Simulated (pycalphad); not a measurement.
All values are pycalphad results on the COST 507 light-alloy database (1999) (1 atm), not direct measurements. The database dates from 1999; later assessments differ in places, in temperatures and in the compounds included. The system is extrapolated from its subsystems; higher-order compounds may be missing.

Question: How does the equilibrium phase assembly of Al-0.42Fe-1.52Cu (at.%) change on cooling from 1577 °C to 227 °C?

Answer: 
```json
[
 {"T (°C)": "647.7", "phases above": "LIQUID", "phases below": "FCC_A1 + LIQUID"},
 {"T (°C)": "641.9", "phases above": "FCC_A1 + LIQUID", "phases below": "AL13FE4 + FCC_A1 + LIQUID"},
 {"T (°C)": "578.5", "phases above": "AL13FE4 + FCC_A1 + LIQUID", "phases below": "AL13FE4 + FCC_A1"},
 {"T (°C)": "493.8", "phases above": "AL13FE4 + FCC_A1", "phases below": "AL13FE4 + ALCU_THETA + FCC_A1"}
]
```
Changes were sought between steps of 25 K, so a narrower field can be missed.

Database names, with the compositions (at.%) that they take in these runs: AL13FE4: Al 76 Fe 24; ALCU_THETA: Al 67 Cu 32. FCC_A1 is fcc.
